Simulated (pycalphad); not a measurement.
CALPHAD calculation (pycalphad, COST 507 light-alloy database (1999)), 1 atm. The data set is of 1999 and partly superseded. Amounts are mole fractions of atoms.

Question: Give the equilibrium state of Zn-36.8Al (at.%) at 277 °C.

Answer: hcp (Zn), fraction 0.583, with 1.6 Al at.%; fcc, fraction 0.417, with 86.0 Al at.%.

Question: Give the equilibrium state of Zn-36.8Al (at.%) at 477 °C.

Answer: liquid, fraction 0.966, with 35.5 Al at.%; fcc, fraction 0.034, with 73.2 Al at.%.
